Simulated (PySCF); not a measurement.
C8H8. Atoms are numbered in the order given.

```xyz
16

C      0.0000     0.0000    -2.8056
C      0.0000     0.0000    -1.4492
C      0.0000     1.2405    -0.6758
C      0.0000     1.2405     0.6758
C      0.0000     0.0000     1.4492
C      0.0000     0.0000     2.8056
C      0.0000    -1.2405     0.6758
C      0.0000    -1.2405    -0.6758
H      0.0000     0.9341    -3.3725
H      0.0000    -0.9341    -3.3725
H      0.0000     2.1844    -1.2276
H      0.0000     2.1844     1.2276
H      0.0000    -0.9341     3.3725
H      0.0000     0.9341     3.3725
H      0.0000    -2.1844     1.2276
H      0.0000    -2.1844    -1.2276
```

Geometry optimised at B3LYP-D3(BJ)/def2-SVP.

Computed with r2SCAN/def2-TZVP (PySCF).

Symmetry labels are those of the subgroup D2h that the program uses (full group D2h).

Computed valence orbital energies around the gap with their symmetry:
| orbital | symmetry | energy (eV) |
|---|---|---|
| HOMO−7 | B1u | -10.36 |
| HOMO−6 | B3u | -9.70 |
| HOMO−5 | B2u | -9.38 |
| HOMO−4 | Ag | -9.31 |
| HOMO−3 | B3g | -8.07 |
| HOMO−2 | B2g | -7.84 |
| HOMO−1 | B1g | -6.80 |
| HOMO | B3u | -5.22 |
| LUMO | B2g | -2.55 |
| LUMO+1 | Au | -0.87 |
| LUMO+2 | B3u | 0.36 |
| LUMO+3 | Ag | 1.67 |
